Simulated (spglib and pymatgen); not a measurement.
Space group Immm (No. 71); a = 3.4783 Å, b = 3.8342 Å, c = 12.4103 Å, α = β = γ = 90.00°

| atom | site | symmetry | x | y | z |
|---|---|---|---|---|---|
| Ce | 4i | mm2 | 0.0000 | 0.0000 | 0.3539 |
| Mn | 2a | mmm | 0.0000 | 0.0000 | 0.0000 |
| N | 4i | mm2 | 0.0000 | 0.0000 | 0.1627 |
| N | 2d | mmm | 0.0000 | 0.5000 | 0.0000 |

Q: List all atoms of the conventional cell.

A: 12 atoms, in fractional coordinates:

| atom | x | y | z |
|---|---|---|---|
| Ce | 0.0000 | 0.0000 | 0.3539 |
| Ce | 0.0000 | 0.0000 | 0.6461 |
| Ce | 0.5000 | 0.5000 | 0.1461 |
| Ce | 0.5000 | 0.5000 | 0.8539 |
| Mn | 0.0000 | 0.0000 | 0.0000 |
| Mn | 0.5000 | 0.5000 | 0.5000 |
| N | 0.0000 | 0.0000 | 0.1627 |
| N | 0.0000 | 0.0000 | 0.8373 |
| N | 0.5000 | 0.5000 | 0.3373 |
| N | 0.5000 | 0.5000 | 0.6627 |
| N | 0.0000 | 0.5000 | 0.0000 |
| N | 0.5000 | 0.0000 | 0.5000 |

Coordinates from mp-10068 of the Materials Project (computed, not measured). Worked out with spglib and pymatgen to 0.01 Å.
